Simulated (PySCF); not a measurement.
Gas-phase reaction: 2 InH + 2 O → In2O + H2O

Energies from PySCF, thermal terms from the rigid-rotor harmonic-oscillator model, ideal gas at 1 bar. † marks an energy on the PBE0/def2-TZVP geometry and frequencies. MP2 freezes the core. Open shells (unrestricted): O (multiplicity 3, electronic degeneracy 9); the rest are closed-shell singlets. Spin-orbit splitting is ignored; it lowers the true energy and changes the entropy of O. In: scalar-relativistic def2 core potential, no spin-orbit coupling. InH: computed as isolated molecules; such fragments, hydroxides, amides, oligomers or adducts are transient or little studied in the gas. MP2 isn't extrapolated to the basis-set limit; its ΔH°(298 K) is -1151.6 kJ in def2-SVP and -1247.8 kJ in def2-TZVPP. The harmonic model lacks anharmonicity and excited electronic states, which grow with temperature; levels with a mode under 35 cm⁻¹ are left out. Soft modes under 120 cm⁻¹ make the harmonic entropy rough for In2O.

```json
[
 {"level": "BLYP/def2-TZVP†", "ΔE electronic, kJ": "-1217", "ΔH°(298 K), kJ": "-1177", "ΔS°(298 K), J/K": "-245", "ΔG°(600 K), kJ": "-1028"},
 {"level": "HF/def2-TZVP†", "ΔE electronic, kJ": "-718", "ΔH°(298 K), kJ": "-677", "ΔS°(298 K), J/K": "-245", "ΔG°(600 K), kJ": "-529"},
 {"level": "MP2/def2-TZVPP†", "ΔE electronic, kJ": "-1288", "ΔH°(298 K), kJ": "-1248", "ΔS°(298 K), J/K": "-245", "ΔG°(600 K), kJ": "-1100"},
 {"level": "PBE/def2-TZVP†", "ΔE electronic, kJ": "-1260", "ΔH°(298 K), kJ": "-1220", "ΔS°(298 K), J/K": "-245", "ΔG°(600 K), kJ": "-1072"},
 {"level": "PBE0/def2-SVP†", "ΔE electronic, kJ": "-1156", "ΔH°(298 K), kJ": "-1116", "ΔS°(298 K), J/K": "-245", "ΔG°(600 K), kJ": "-968"},
 {"level": "LDA/def2-TZVP†", "ΔE electronic, kJ": "-1457", "ΔH°(298 K), kJ": "-1417", "ΔS°(298 K), J/K": "-245", "ΔG°(600 K), kJ": "-1268"},
 {"level": "ωB97M-V/def2-TZVP†", "ΔE electronic, kJ": "-1196", "ΔH°(298 K), kJ": "-1156", "ΔS°(298 K), J/K": "-245", "ΔG°(600 K), kJ": "-1008"}
]
```
ΔH° is lowest at LDA/def2-TZVP† and highest at HF/def2-TZVP†. No reference value is set beside these.
